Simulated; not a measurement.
# 1T-MnBrI monolayer in a perpendicular field, part 2 of 2

What dipole does a perpendicular field induce in the 1T-MnBrI monolayer, and does the gap follow? A positive field points along +c.

Plane-wave DFT, PBE-D3(BJ), built-in PAW (set soft_1); PAW set soft_1.

So far. Step 2 (Relaxing the slab): The lattice constant a goes from 3.666 to 3.962 Å.

## (3) Atoms held, field 0

A sawtooth potential applies the field, turning back in the middle of the vacuum. With the dipole correction the typed value is the field outside the slab. The induced dipole is small, so the SCF threshold is tight.

The cell differs from the one that the last finished run ended in (c 37.230 → 21.180 Å).

input.yaml reads:

```yaml
crystal:
  lattice:
    - [3.9616256921, 0.0, 0.0]
    - [-1.980812846, 3.4308684896, 0.0]
    - [0.0, 0.0, 21.1795174324]
  atoms:
    - { symbol: I, position: [0.6666666667, 0.3333333333, 0.4249388603], spin: 0.12 }
    - { symbol: Mn, position: [0.0, 0.0, 0.506551047], spin: 4.39 }
    - { symbol: Br, position: [0.3333333333, 0.6666666667, 0.5750611397], spin: 0.1 }
magnetization:
  spin_polarized: true
kpoints:
  mp_grid: { grid: [18, 18, 1] }
  band_path:
    path: [[0, 0, 0], [0.5, 0, 0], [0.33333333, 0.33333333, 0], [0, 0, 0]]
    npoints: 16
hamiltonian:
  xc: pbe
  dispersion: d3bj
  pseudopotentials: { kind: paw, paw: { folder: soft_1 } }
scf:
  occupations: { method: fermi_dirac, width: 0.02585 }
  convergence: { dr2_threshold: 1.0e-10 }
efield:
  axis: 3
  dipole_correction: true
  ramp_position: 0.97
  ramp_width: 0.06
  amplitude: 0
output:
  dos: { projected: true, e_range: [-6, 5] }
  write_potential: true
  write_density: true
  volumetric_format: npy
  elf: true
```

Launch:

```bash
$ dft run input.yaml --threads 4 --pin off --max-ram 6144MiB --backend cpu --events-out ev --progress --plain --runs-dir out
```

Numbers of over 12 decimals in the logs are rounded to 6 here.

What it wrote:

```text
[...]
Crystal: 3 atoms, lattice volume = 287.868 Å³
Basis set: ecut = 420 eV, 5687 PW (Γ)
Bands: 27, of which v1, the nominal top of the filled ones, is band 20 counted from 1 (19 counted from 0)
Symmetry: 6 space group operations
k-points: 37 of 324 (time reversal used)
[...]
Starting moments: Σ|m| = 4.61 μB on 3 of 3 sites
[...]
SCF iter   1: F=—  HF=-14196.765032 eV  |F-HF|=—  |Δ(HF+E_count)|=         —  Δρ=1.77e-2 (↑1.77e-2 ↓6.48e-3)  dr2=5.47e-1  dr2_m=2.96e-1  M=5.000 μB ∫|m|=5.001 μB  β_m=1.00  ethr=1.36e-3  p=0.000 e·Å  D=3.17e-7 V/Å  ΔV_dip=-0.00 eV  dr2_dipole=3.82e-4  V_vac-E_F(+/−)=4.96/4.96 eV  ⟨swp⟩=1.4  Hψ=15562  notcnv=0
[...]
efield: sawtooth ramp at fractional position 0.9700 (set: `efield.ramp_position`, or a place that a band, a saddle search or an elastic batch's reference lends), width 0.0600; the density the first Hamiltonian is built on has a dipole p = 0.000 e·Å; the dipole correction subtracts the counter field D = 3.17e-7 V/Å, which shifts the + side's vacuum level by -0.00 eV against the − side's; the planar-averaged density in the ramp window peaks in size at 2.5e-6 e/Å³
[...]
SCF iter   2: F=—  HF=-14197.098520 eV  |F-HF|=—  |Δ(HF+E_count)|=   3.33e-1  Δρ=4.68e-3 (↑3.50e-3 ↓4.68e-3)  dr2=1.45e-1  dr2_m=1.39e-3  M=5.000 μB ∫|m|=5.001 μB  β_m=0.34  ethr=1.36e-3  p=-0.005 e·Å  D=-3.25e-3 V/Å  ΔV_dip=0.07 eV  dr2_dipole=4.33e-6  V_vac-E_F(+/−)=4.77/4.70 eV  ⟨swp⟩=3.3  Hψ=3760  notcnv=0  defer=5
density mixer auto → msr1: gapped (density of states about μ 0.20 of a free-electron gas's, 42 screened modes)
SCF iter   3: F=—  HF=-14197.363650 eV  |F-HF|=—  |Δ(HF+E_count)|=   2.65e-1  Δρ=4.20e-3 (↑2.26e-3 ↓4.20e-3)  dr2=5.03e-2  dr2_m=1.58e-2  M=5.000 μB ∫|m|=5.001 μB  β_m=0.67  ethr=3.71e-4  p=-0.005 e·Å  D=-2.92e-3 V/Å  ΔV_dip=0.06 eV  dr2_dipole=5.90e-5  V_vac-E_F(+/−)=4.79/4.73 eV  ⟨swp⟩=2.5  Hψ=2898  notcnv=0  defer=46
[...]
SCF iter  13: F=-14197.543097 eV  HF=-14197.543097 eV  |F-HF|=3.64e-12  |Δ(HF+E_count)|=  5.46e-12  Δρ=5.01e-9 (↑2.53e-9 ↓5.01e-9)  dr2=2.31e-13  dr2_m=2.05e-14  M=5.000 μB ∫|m|=5.001 μB  ethr=1.00e-12  p=-0.015 e·Å  D=-9.65e-3 V/Å  ΔV_dip=0.20 eV  dr2_dipole=2.60e-14  V_vac-E_F(+/−)=4.98/4.78 eV  ⟨swp⟩=8.2  Hψ=7560  notcnv=0
SCF 1 converged in 13 iterations: F = -14197.543097 eV  dr2 = 2.31e-13
[...]
NSCF: frozen V_eff on 49 k-points
efield: sawtooth ramp at fractional position 0.9700 (kept from the solve that this one continues, or follows in the run), width 0.0600; the density the first Hamiltonian is built on has a dipole p = -0.015 e·Å; the dipole correction subtracts the counter field D = -9.65e-3 V/Å, which shifts the + side's vacuum level by +0.20 eV against the − side's; the planar-averaged density in the ramp window peaks in size at 2.4e-6 e/Å³
SCF converged after 13 iterations
Magnetization: 5.0000 μB (22.0000 up, 17.0000 down)
Absolute magnetization: 5.0009 μB (∫|ρ↑−ρ↓|, with the PAW one-centre terms)
[...]
Per-site moments (μB) at R_I (Å): [(0.118137, 1.182604), (4.393003, 1.117329), (0.101186, 1.117329)]
Free energy (F): -14197.543097 eV
[...]
Internal energy: -14197.543097 eV  (E = F + TS)
E sigma→0 (E₀):  -14197.543097 eV
Fermi energy:    -1.236677 eV
Dipole field:    D = -0.009646 V/Å  (p = -0.015346 e·Å, saw-weighted, corrected)
Work function:   Φ+ = 4.9816 eV   Φ− = 4.7773 eV
Levels:          The Fermi level and band energies are counted from a zero that moves with the ramp; work functions are not
[...]
--- Band table (eV; the first three rows and the last of 74) ---
  k-point 0 ↑: bands = [... 16 lower, -4.1577, -3.8228, -3.2528, -3.2528, -1.7690, -1.7690, 1.0603, 2.5672, ... 3 higher]
  k-point 1 ↑: bands = [... 16 lower, -4.1690, -3.8244, -3.3018, -3.2611, -1.8981, -1.7910, 1.1762, 2.7169, ... 3 higher]
  k-point 2 ↑: bands = [... 16 lower, -4.2232, -3.8142, -3.3914, -3.2908, -2.2084, -1.8481, 1.4775, 3.0256, ... 3 higher]
  k-point 36 ↓: bands = [... 16 lower, -4.0053, -0.1322, -0.0321, 0.0794, 0.3888, 0.6951, 3.1601, 4.4061, ... 3 higher]
```

Run time: 22 s. Hardware: 4 threads of Intel Xeon Platinum 8375C at 2.90GHz (Ice Lake), shared host; peak memory 1 GiB.

Reading the cycles: dr2 is the Hartree energy of the density residual (eV), the measure of convergence; HF is the Harris–Foulkes estimate of the energy, which meets the free energy F at convergence.

Numbers from this step:

```yaml
gap_on_the_k_mesh: 1.085 eV
dipole_along_the_normal: -0.01535 e·Å
gap_along_the_path: 1.085 eV
step_between_the_vacuum_levels: 0.2043 eV
ionisation_energy_upper_face: 5.514 eV
electron_affinity_upper_face: 4.429 eV
ionisation_energy_lower_face: 5.310 eV
gap_the_smaller_of_path_and_mesh: 1.085 eV
```

Running mean over a fixed 2.5 Å (it still follows the layers) of the planar mean; the ramp of the sawtooth is left out. Electron's electrostatic potential energy less the Fermi level against z:

z (Å), electron's electrostatic potential energy less the Fermi level (eV) and a bar from the least value:
```
     2.94       4.78 #############################
     3.38       4.78 #############################
     3.82       4.78 #############################
     4.12       4.78 #############################
     4.56       4.78 #############################
     5.00       4.78 #############################
     5.44       4.77 #############################
     5.88       4.75 #############################
     6.18       4.70 #############################
     6.62       4.51 #############################
     7.06       3.73 ###########################
     7.50       2.00 ######################
     7.94       0.07 #################
     8.38      -1.86 ############
     8.68      -2.85 #########
     9.12      -4.28 ######
     9.56      -5.83 ##
    10.00      -6.26 
    10.44      -6.00 #
    10.74      -6.00 #
    11.18      -6.44 
    11.62      -6.20 #
    12.06      -4.29 ######
    12.50      -2.21 ###########
    12.80      -1.10 ##############
    13.24       0.81 ###################
    13.68       2.96 #########################
    14.12       4.38 ############################
    14.56       4.84 ##############################
    15.00       4.95 ##############################
    15.30       4.97 ##############################
    15.74       4.98 ##############################
    16.18       4.98 ##############################
    16.62       4.98 ##############################
    17.06       4.98 ##############################
    17.36       4.98 ##############################
    17.80       4.98 ##############################
    18.24       4.98 ##############################
```

The density of states has structure finer than the step of the table below, so its rows give means over 0.25 eV, whole bins alone (the curve runs from -6 to 2.55 eV). Peaks (eV: height): total -4.870: 9.34, -4.320: 14.2, -4.040: 8.40, -3.380: 13.7, -2.580: 11.3, 1.330: 12.8, 1.640: 9.42; up -4.870: 7.50, -4.320: 13.2, -4.040: 7.48, -3.050: 6.67, -2.970: 7.52, -2.580: 9.08, -1.070: 7.80; down -3.380: 9.21, -2.750: 5.11, 0.860: 5.09, 1.330: 12.8, 1.640: 9.42, 1.800: 5.27, 1.970: 5.30.

Table of density of states by energy, zero at the Fermi level of the run, which the smearing sets inside the gap; means over each step; values in states/eV a cell:

```
energy (eV)   total      up   down
      -5.75   0.496   0.496      0
      -5.50    1.20    1.20      0
      -5.25    2.56    2.00  0.565
      -5.00    2.31   0.904   1.40
      -4.75    5.17    3.08   2.09
      -4.50    3.43    1.45   1.98
      -4.25    5.45    4.37   1.08
      -4.00    3.59    2.68  0.903
      -3.75    2.32    1.28   1.04
      -3.50    5.38    2.40   2.98
      -3.25    5.72    2.75   2.96
      -3.00    5.43    4.48  0.949
      -2.75    6.01    3.37   2.64
      -2.50    5.89    3.29   2.60
      -2.25    3.16    1.82   1.34
      -2.00    1.12   0.485  0.635
      -1.75   0.475       0  0.475
      -1.50    1.35    1.11  0.244
      -1.25    2.35    2.35      0
      -1.00    2.92    2.92      0
      -0.75    1.19    1.19      0
      -0.50   0.198   0.198      0
      -0.25       0       0      0
       0.00       0       0      0
       0.25       0       0      0
       0.50   0.369       0  0.369
       0.75    2.25       0   2.25
       1.00    2.58       0   2.58
       1.25    6.20       0   6.20
       1.50   0.611       0  0.611
       1.75    4.49       0   4.49
       2.00    2.52       0   2.52
       2.25  0.0174  0.0174      0
```

Projected DOS per atom over height of the atomic layer and energy from the Fermi level. Layers: I Mn Br from below.

Ten even steps from '_' (0.00 states/eV) to '@' (4.94 states/eV), each cell a mean:
```
______
__==__
__--__
__@@__
__==__
______
______
______
..____
::::..
....__
..____
--..::
====::
::**..
----++
....::
::--==
::..--
....--
____..
______
```
Columns: height of the atomic layer (Å) from 9 to 12.2 (not evenly spaced); rows upwards: energy from the Fermi level (eV) from -5.96 to 2.5.

Projected DOS per atom, spin up over height of the atomic layer and energy from the Fermi level. Layers: I Mn Br from below.

Ten even steps from '_' (0.00 states/eV) to '@' (2.90 states/eV), each cell a mean:
```
______
______
______
______
______
______
______
______
::..__
----..
....__
______
..::::
::##::
..@@..
::==..
..::__
::**==
..::::
....::
....::
______
```
Columns: height of the atomic layer (Å) from 9 to 12.2 (not evenly spaced); rows upwards: energy from the Fermi level (eV) from -5.96 to 2.5.

Projected DOS per atom, spin down over height of the atomic layer and energy from the Fermi level. Layers: I Mn Br from below.

Ten even steps from '0' (0.00 states/eV) to '9' (4.94 states/eV), each cell a mean:
```
000
040
030
090
040
000
000
000
000
000
000
000
200
300
101
104
001
001
102
001
000
000
```
Columns: height of the atomic layer (Å) from 9 to 12.2 (not evenly spaced); rows upwards: energy from the Fermi level (eV) from -5.96 to 2.5.

Deep bands are left out, so band numbers here count from the lowest band kept and differ from the log's. Electronic bands along the path, in eV, zero at the Fermi level of the run, which the smearing sets inside the gap; # counts the bands kept:

| point | up #8 | up #9 | up #10 | up #11 | down #5 | down #7 | down #8 | down #9 |
| --- | --- | --- | --- | --- | --- | --- | --- | --- |
| Γ | -2.02 | -2.02 | -0.53 | -0.53 | -1.45 | 0.86 | 0.86 | 1.01 |
| halfway | -2.40 | -2.28 | -1.46 | -0.77 | -2.41 | 0.72 | 1.20 | 1.30 |
| M | -2.94 | -2.83 | -1.06 | -0.85 | -2.81 | 0.55 | 1.29 | 1.34 |
| halfway | -2.83 | -2.64 | -1.30 | -1.04 | -2.90 | 0.86 | 1.26 | 1.32 |
| K | -2.73 | -2.64 | -1.51 | -1.09 | -3.09 | 1.10 | 1.20 | 1.32 |
| halfway | -2.56 | -2.25 | -1.31 | -1.11 | -2.45 | 0.94 | 1.06 | 1.35 |
| Γ | -2.02 | -2.02 | -0.53 | -0.53 | -1.45 | 0.86 | 0.86 | 1.01 |

Spin density in the ca plane at fractional y = 0.000, with atoms of Mn within 0.2 Å of it.

Values in e/Å³, 6 rows by 16 columns, each cell a mean:
```
0.0 0.0 0.0 0.0 0.0 0.0 0.0 0.0 1.3 1.6 0.0 0.0 0.0 0.0 0.0 0.0
0.0 0.0 0.0 0.0 0.0 0.0 0.0 0.0 0.1 0.1 0.0 0.0 0.0 0.0 0.0 0.0
0.0 0.0 0.0 0.0 0.0 0.0 0.0 0.0 0.0 0.0 0.0 0.0 0.0 0.0 0.0 0.0
0.0 0.0 0.0 0.0 0.0 0.0 0.0 0.0 0.0 0.0 0.0 0.0 0.0 0.0 0.0 0.0
0.0 0.0 0.0 0.0 0.0 0.0 0.0 0.0 0.2 0.2 0.0 0.0 0.0 0.0 0.0 0.0
0.0 0.0 0.0 0.0 0.0 0.0 0.0 0.0 2.1 2.6 0.0 0.0 0.0 0.0 0.0 0.0
```
Columns run along c (16.0 Å, from fractional 0.09 to 0.84 of the cell), rows up along a (4.0 Å). Atoms in or near the plane, at fractional coordinates: Mn at (0.51, 0.00).

Electrostatic potential energy in the ca plane at fractional y = 0.000, with atoms of Mn within 0.2 Å of it. With pseudopotentials it is smooth inside the atoms' cores, unlike the true potential.

Values in eV, 6 rows by 16 columns, each cell a mean:
```
  4   4   4   4   4   3   3   0 -22 -24  -1   3   4   4   4   4
  4   4   4   4   4   3   2  -1  -5  -6   0   3   4   4   4   4
  4   4   4   4   4   3  -1  -5   0   0  -2   2   4   4   4   4
  4   4   4   4   4   3   0  -4   0   0  -1   2   4   4   4   4
  4   4   4   4   4   3   2   0 -10 -12   0   3   4   4   4   4
  4   4   4   4   4   3   3   0 -24 -26  -1   3   4   4   4   4
```
Columns run along c (16.0 Å, from fractional 0.09 to 0.84 of the cell; values clipped at the 3rd and 97th percentile), rows up along a (4.0 Å). Atoms in or near the plane, at fractional coordinates: Mn at (0.51, 0.00).

ELF in the ca plane at fractional y = 0.000, with atoms of Mn within 0.2 Å of it. It is the smooth field of the valence electrons, not physical close to the nuclei.

Ten even steps from '0' (0.00) to '9' (0.77), each cell a mean:
```
00000000000000000000112688521000000000000000
00000000000000000123321344212210000000000000
00000000000000013577763111246653100000000000
00000000000000136899986311479986420000000000
00000000000000257999997412589998521000000000
00000000000000247999997312589997521000000000
00000000000000125788885211368875310000000000
00000000000000001345542222123431000000000000
00000000000000000011212566411100000000000000
00000000000000000000113799621000000000000000
```
Columns run along c (16.0 Å, from fractional 0.09 to 0.84 of the cell), rows up along a (4.0 Å). Atoms in or near the plane, at fractional coordinates: Mn at (0.51, 0.00).

The gap is 1.09 eV, with the valence edge 5.51 eV and the conduction edge 4.43 eV under the upper vacuum level. Spin-orbit coupling, left out in this run, matters for the bands of elements this heavy.

## (4) Atoms held, field 0.1 V/Å

input.yaml, as its differences from that of step 3:

```diff
@@ -26,7 +26,6 @@
   dipole_correction: true
-  ramp_position: 0.97
-  ramp_width: 0.06
-  amplitude: 0
+  ramp_position: 0.9292
+  ramp_width: 0.1416
+  amplitude: 0.1
 output:
-  dos: { projected: true, e_range: [-6, 5] }
   write_potential: true
@@ -34,2 +33 @@
   volumetric_format: npy
-  elf: true
```

What it wrote:

```text
[...]
Crystal: 3 atoms, lattice volume = 287.868 Å³
Basis set: ecut = 420 eV, 5687 PW (Γ)
Bands: 27, of which v1, the nominal top of the filled ones, is band 20 counted from 1 (19 counted from 0)
Symmetry: 6 space group operations
k-points: 37 of 324 (time reversal used)
[...]
Starting moments: Σ|m| = 4.61 μB on 3 of 3 sites
[...]
k-point 1 ↑: bands = [... 16 lower, -4.1882, -3.8291, -3.3057, -3.2652, -1.9190, -1.8122, 1.1728, 2.6384, ... 3 higher]
  k-point 2 ↑: bands = [... 16 lower, -4.2385, -3.8255, -3.3952, -3.2956, -2.2279, -1.8688, 1.4722, 2.8920, ... 3 higher]
  k-point 36 ↓: bands = [... 16 lower, -4.0349, -0.1432, -0.0446, 0.0680, 0.3749, 0.6846, 3.1374, 4.3749, ... 3 higher]
[key lines of the parts left out:]
SCF converged after 15 iterations
Magnetization: 5.0000 μB (22.0000 up, 17.0000 down)
Free energy (F): -14197.543441 eV
Fermi energy:    -1.252650 eV
Dipole field:    D = 0.013971 V/Å  (p = 0.022226 e·Å, saw-weighted, corrected)
```

The job ended after 22 s (4 threads; peak memory 1 GiB; 86 s of CPU time).

The dipole is 0.0222 e·Å, 0.0376 e·Å from its value without field, and the gap 1.096 eV.

## (5) Atoms held, field -0.1 V/Å

input.yaml, as its differences from that of step 4:

```diff
@@ -28,3 +28,3 @@
   ramp_width: 0.1416
-  amplitude: 0.1
+  amplitude: -0.1
 output:
```

What it wrote:

```text
[...]
Crystal: 3 atoms, lattice volume = 287.868 Å³
Basis set: ecut = 420 eV, 5687 PW (Γ)
Bands: 27, of which v1, the nominal top of the filled ones, is band 20 counted from 1 (19 counted from 0)
Symmetry: 6 space group operations
k-points: 37 of 324 (time reversal used)
[...]
Starting moments: Σ|m| = 4.61 μB on 3 of 3 sites
[...]
k-point 1 ↑: bands = [... 16 lower, -4.1509, -3.8201, -3.2988, -3.2579, -1.8778, -1.7704, 1.1738, 2.7687, ... 3 higher]
  k-point 2 ↑: bands = [... 16 lower, -4.2091, -3.8033, -3.3886, -3.2870, -2.1894, -1.8279, 1.4762, 3.0978, ... 3 higher]
  k-point 36 ↓: bands = [... 16 lower, -3.9765, -0.1220, -0.0204, 0.0900, 0.4018, 0.7048, 3.1811, 4.4336, ... 3 higher]
[key lines of the parts left out:]
SCF converged after 15 iterations
Magnetization: 5.0000 μB (22.0000 up, 17.0000 down)
Free energy (F): -14197.546509 eV
Fermi energy:    -1.221427 eV
Dipole field:    D = -0.033257 V/Å  (p = -0.052907 e·Å, saw-weighted, corrected)
```

It took 23 s on 4 threads; peak memory 1 GiB; 89 s of CPU time.

The dipole is -0.0529 e·Å, -0.0376 e·Å from its value without field, and the gap 1.074 eV.

## (6) Response, atoms held

This step: plane-wave DFT, PBE-D3(BJ), built-in PAW (set soft_1); response to a field along the normal, atoms held; PAW set soft_1.

The dipoles give the slope, and the difference of two potentials shows where the field is screened.

This step gave:

| Item | Value |
| --- | --- |
| equivalent conductor thickness p/(ε₀AE) | 5.001 Å |
| distance between the outer atoms | 3.180 Å |

The dipole of the cell by applied field:

```csv
applied field (V/Å),dipole of the cell (e·Å)
-0.1000,-0.0529
0.0000,-0.0153
0.1000,0.0222
```

The total moment stays at 5 μB for applied field from -0.1 to 0.1 V/Å.

Local field over the applied field, running mean. From the potentials at -0.1 and 0.1 V/Å; running mean over 2.5 Å. The local field over applied field by z:

```csv
z (Å),local field over applied field
4.12,0.999
4.56,0.998
5.00,0.995
5.44,0.987
5.88,0.966
6.32,0.921
6.77,0.834
7.21,0.705
7.65,0.554
8.09,0.398
8.53,0.255
8.97,0.155
9.41,0.116
9.85,0.117
10.30,0.127
10.88,0.143
11.33,0.161
11.77,0.186
12.21,0.247
12.65,0.355
13.09,0.497
13.53,0.645
13.97,0.782
14.41,0.890
14.86,0.952
15.30,0.981
15.74,0.993
16.18,0.998
16.62,0.999
17.06,1.000
```

Electrons, planar mean, per unit field. Table of induced electron density by z:

```
z (Å)  induced electron density (e/Å³ per V/Å)
 4.12                                   2.5e-6
 4.56                                   7.4e-6
 5.00                                   2.1e-5
 5.44                                   5.9e-5
 5.88                                   1.6e-4
 6.32                                   3.9e-4
 6.77                                   9.2e-4
 7.21                                  0.00195
 7.65                                  0.00325
 8.09                                  0.00311
 8.53                                  0.00134
 8.97                                   8.6e-4
 9.41                                  -1.0e-5
 9.85                                 -0.00104
10.30                                 -0.00126
10.88                                   5.2e-4
11.33                                  0.00106
11.77                                  -1.3e-4
12.21                                  -8.6e-4
12.65                                 -0.00192
13.09                                 -0.00346
13.53                                 -0.00264
13.97                                 -0.00133
14.41                                  -5.6e-4
14.86                                  -2.2e-4
15.30                                  -8.1e-5
15.74                                  -2.9e-5
16.18                                  -9.7e-6
16.62                                  -3.2e-6
17.06                                  -1.1e-6
```

By hand: between -0.1 and 0.1 V/Å the dipole changes by 0.07513 e·Å, a slope of 0.3757 e·Å²/V. A perfect conductor of thickness t has p = ε₀AEt, so t = 180.95 × 0.3757 / 13.592 = 5.00 Å (e/ε₀ = 180.95 V·Å, A in Å²).

The induced dipole is that of a conductor 5.00 Å thick.

## (7) Summary of results

```yaml
gap_without_field: 1.09 eV
ionisation_energy_upper_face: 5.51 eV
electron_affinity_upper_face: 4.43 eV
step_between_the_vacuum_levels: 0.204 eV
equivalent_conductor_thickness_atoms_held: 5.00 Å
```

What this shows: The induced dipole equals that of a perfect conductor 5.00 Å thick, while the outer atoms lie 3.18 Å apart; an out-of-plane ε follows only once a thickness t is chosen, by 1 − 1/ε = 5.00 Å / t. The two faces differ: the vacuum level above lies 0.20 eV higher than the one below. The gap goes from 1.09 eV to 1.07 eV at -0.1 V/Å. Semilocal functionals give gaps that are too small, and excitons are not included. The magnetic order is the one reached from the typed start; other orders were not compared. Spin-orbit coupling is left out, which matters for the bands of elements this heavy.

[Logs are printed without paths, hosts, clocks, repeated set-up lines and the standing remarks that a program may print on its own settings, such as how far it seeks lower states.]

[Hosts, paths, dates, database ids (printed as entryN), source tags and the programs' standing remarks are cut or masked in the printed files.]

[Maps of the electrostatic potential energy from the program leave out the sawtooth potential of an applied field or a dipole correction, so their vacuum need not be flat; planar profiles and work functions include it.]
